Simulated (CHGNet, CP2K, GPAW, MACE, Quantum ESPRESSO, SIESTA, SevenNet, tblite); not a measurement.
## Random cubic perovskite-type alloy of BaTiO3 and PbTiO3 (40 atoms): runs against a plane-wave reference

The cell holds 40 atoms: 2 Pb, 8 Ti, 24 O and 6 Ba. Cell: a = 7.985 Å, b = 7.985 Å, c = 7.985 Å, α = 90.0°, β = 90.0°, γ = 90.0°. It derives from BaTiO3 (cubic perovskite-type), repeated 2×2×2. Cubic perovskite-type BaTiO3, 2 x 2 x 2 conventional cells, 2 of 8 Ba sites given to Pb at random (x = 0.250), lattice by Vegard's rule (cell 3.993, 3.993, 3.993, 90, 90, 90); not relaxed, displaced by a Gaussian of 0.02 Å. Then every atom was moved at random, 0.05 Å r.m.s. a Cartesian component.

Geometry: as in the input.

The reference, a calculation:

* method: Kohn-Sham DFT, PBE, SSSP efficiency 1.3.0 pseudopotentials, plane waves (Quantum ESPRESSO 7.5); sssp-pbe-1.3.0-efficiency, cutoffs 60/480 Ry, Γ point
* r.m.s. force component: 0.9006 eV/Å
* longest force: 3.204 eV/Å
* pressure: 5.481 GPa
* gap (highest filled to lowest empty level): 1.121 eV
* time: 99 s on 4 MPI ranks of Arm Neoverse V2, shared host
* CPU time: 6.6 min

Q: Estimate the differences from the reference, the CPU time and the memory of each run.
- QE PBE, gbrv-1.5, 40/200 Ry (Quantum ESPRESSO 7.5; 1 thread)
- SevenNet l3i5 potential (SevenNet l3i5; 1 thread)
- CP2K PBE, DZVP-MOLOPT-SR, 800/50 Ry, OT DIIS (CP2K 2026.2; 4 MPI ranks)
- GPAW PBE, grid h 0.2 Å (GPAW 26.7.0; 1 thread)
- CHGNet r2SCAN potential (CHGNet r2SCAN; 1 thread)
- QE PBE, sssp-1.3.0-efficiency, 60/480 Ry, rmm-davidson (Quantum ESPRESSO 7.5; 2 MPI ranks)
- SIESTA PBE, TZP, shift 0.01 Ry, mesh 500 Ry (SIESTA 5.4.2; 2 MPI ranks)
- GPAW RPBE, LCAO dzp, h 0.18 Å (GPAW 26.7.0; 1 thread)
- SIESTA PBE, DZP, shift 0.002 Ry, mesh 500 Ry (SIESTA 5.4.2; 2 MPI ranks)
- CP2K PBE, DZVP-UZH, 800/50 Ry, diagonalisation (CP2K 2026.2; 4 MPI ranks)

Differences are against the plane-wave reference, forces as r.m.s. over components; share is that over the reference's r.m.s. force, slope the least-squares factor from reference forces to these. Total energies of different programs have different zeros and aren't compared.

```tsv
run	Δ force, r.m.s. (meV/Å)	share (%)	slope	Δ pressure (GPa)	Δ gap (eV)	cores	CPU time	memory (GiB)
reference	-	-	-	-	-	4	6.6 min	1.7
QE PBE, gbrv-1.5, 40/200 Ry	13.2	1.46	1.004	0.702	0.0072	1	1.8 min	0.68
SevenNet l3i5 potential	411	45.6	0.861	-0.0251	-	1	-	-
CP2K PBE, DZVP-MOLOPT-SR, 800/50 Ry, OT DIIS	52.8	5.86	1.046	1.50	-0.0924	4	-	-
GPAW PBE, grid h 0.2 Å	42.2	4.68	1.010	-	0.0174	1	-	-
CHGNet r2SCAN potential	462	51.3	0.615	-4.48	-	1	-	-
QE PBE, sssp-1.3.0-efficiency, 60/480 Ry, rmm-davidson	0.644	0.0715	1.000	0.0067	-1.0e-4	2	8.5 min	1.5
SIESTA PBE, TZP, shift 0.01 Ry, mesh 500 Ry	139	15.5	1.077	-0.339	-0.153	2	-	-
GPAW RPBE, LCAO dzp, h 0.18 Å	86.9	9.65	1.048	-	-0.0742	1	-	-
SIESTA PBE, DZP, shift 0.002 Ry, mesh 500 Ry	112	12.4	1.090	2.82	-0.149	2	-	-
CP2K PBE, DZVP-UZH, 800/50 Ry, diagonalisation	44.4	4.93	1.035	2.43	-0.0636	4	-	-
```

CPU time is summed over cores on a shared host, where runs went side by side, so it is rough. Memory under MPI is the largest rank's times the ranks.

PBE on plane waves or a grid with other potentials, cutoffs or grids differs from the reference by 1.5 % (QE PBE, gbrv-1.5, 40/200 Ry) to 4.7 % (GPAW PBE, grid h 0.2 Å) of the r.m.s. force; this holds the reference's own error, so differences of a few per cent don't tell which side is nearer the exact PBE result. With the reference's own potentials and cutoffs, another solver or threshold moves forces by 0.071 % (QE PBE, sssp-1.3.0-efficiency, 60/480 Ry, rmm-davidson). The PBE runs in local orbitals differ by 4.9 % (CP2K PBE, DZVP-UZH, 800/50 Ry, diagonalisation) to 15 % (SIESTA PBE, TZP, shift 0.01 Ry, mesh 500 Ry); basis, grid and potentials can all enter. Machine-learned potentials differ by 46 % (SevenNet l3i5 potential) to 51 % (CHGNet r2SCAN potential); they were trained on other programs' data, some at another functional. The reference samples few k-points for this cell, and its sampling error, which other DFT runs on the same mesh share, can be part of so large a difference. Machine-learned potentials mimic data converged in k, so the reference's own k-point error enters their differences. The electronic-structure runs sample only Γ, in a cell whose shortest periodic width is 8 Å.

[Logs are printed without paths, hosts, clocks, repeated set-up lines and the standing remarks that a program may print on its own settings, such as how far it seeks lower states.]

[Hosts, paths, dates, database ids (printed as entryN), source tags and the programs' standing remarks are cut or masked in the printed files.]
